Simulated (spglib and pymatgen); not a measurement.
CrIr3 in Pm-3m

```cif
data_CrIr3
_chemical_formula_sum 'Cr1 Ir3'
_space_group_name_H-M_alt 'Pm-3m'
_space_group_IT_number 221
_space_group_name_Hall '-P 4 2 3'
_cell_length_a 3.81414
_cell_length_b 3.81414
_cell_length_c 3.81414
_cell_angle_alpha 90.000
_cell_angle_beta 90.000
_cell_angle_gamma 90.000
loop_
_atom_site_label
_atom_site_type_symbol
_atom_site_symmetry_multiplicity
_atom_site_Wyckoff_symbol
_atom_site_fract_x
_atom_site_fract_y
_atom_site_fract_z
_atom_site_occupancy
Cr1 Cr 1 a 0.00000 0.00000 0.00000 1
Ir1 Ir 3 c 0.00000 0.50000 0.50000 1
```

### Question
Decompose the zone-centre vibrations into irreducible representations and say which are IR or Raman active.

### Answer
Point group m-3m, 4 atoms in the primitive cell, 12 modes. Γ = 3T1u + T2u. Acoustic: T1u. IR active: 2T1u. Raman active: none. Silent: T2u. (Labels as in phonopy's character tables, standard setting.)

### Question
State what symmetry allows for the dielectric, piezoelectric and elastic tensors.

### Answer
| Quantity | Value |
|---|---|
| Point group | m-3m |
| Centre of inversion | yes |
| Chiral (Sohncke) group | no |
| Spontaneous polarisation | forbidden |
| Dielectric tensor | 1 independent; non-zero ε11, ε22, ε33 |
| Piezoelectric tensor | all zero |
| Elastic tensor | 3 independent; non-zero C11, C12, C13, C22, C23, C33, C44, C55, C66 |

(Cartesian frame: a along x, b in the xy plane; Voigt indices.)

Coordinates from mp-12083 of the Materials Project (computed, not measured). Worked out with spglib and pymatgen to 0.01 Å.
